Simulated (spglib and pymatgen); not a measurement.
Space group R-3, hexagonal axes (No. 148); a = 5.916 Å, b = 5.916 Å, c = 17.590 Å, α = 90.00°, β = 90.00°, γ = 120.00°

```json
[
 {"atom": "Ti", "site": "3a", "symmetry": "-3.", "x": "0.0000", "y": "0.0000", "z": "0.0000"},
 {"atom": "Ti", "site": "6c", "symmetry": "3.", "x": "0.0000", "y": "0.0000", "z": "0.3306"},
 {"atom": "V", "site": "3b", "symmetry": "-3.", "x": "0.0000", "y": "0.0000", "z": "0.5000"},
 {"atom": "S", "site": "18f", "symmetry": "1", "x": "0.0041", "y": "0.3352", "z": "0.0824"}
]
```

In the conventional cell, repeated periodically, the V atom at (0.0000, 0.0000, 0.5000) of the first cell is removed; no atom relaxes.

Task: Which space group has the crystal after this change?

Result: Trigonal, point group -3 (order 6, from 6), Pearson symbol hP29. (No energy is implied.) Sites in one of the equivalent settings:

Space group P-3 (No. 147); a = 5.9163 Å, b = 5.9163 Å, c = 17.5896 Å, α = 90.00°, β = 90.00°, γ = 120.00°

| atom | site | symmetry | x | y | z |
|---|---|---|---|---|---|
| Ti | 1a | -3.. | 0.0000 | 0.0000 | 0.0000 |
| Ti | 2c | 3.. | 0.0000 | 0.0000 | 0.3306 |
| Ti | 2d | 3.. | 0.6667 | 0.3333 | 0.0027 |
| V | 2d | 3.. | 0.3333 | 0.6667 | 0.1667 |
| S | 6g | 1 | 0.0018 | 0.6644 | 0.2509 |
| S | 6g | 1 | 0.0041 | 0.3352 | 0.0824 |
| Ti | 2d | 3.. | 0.6667 | 0.3333 | 0.3333 |
| Ti | 2d | 3.. | 0.3333 | 0.6667 | 0.3360 |
| S | 6g | 1 | 0.3315 | 0.0023 | 0.4158 |

Structure: Materials Project mp-1217148, relaxed with DFT. By spglib and pymatgen, symprec 0.01 Å.
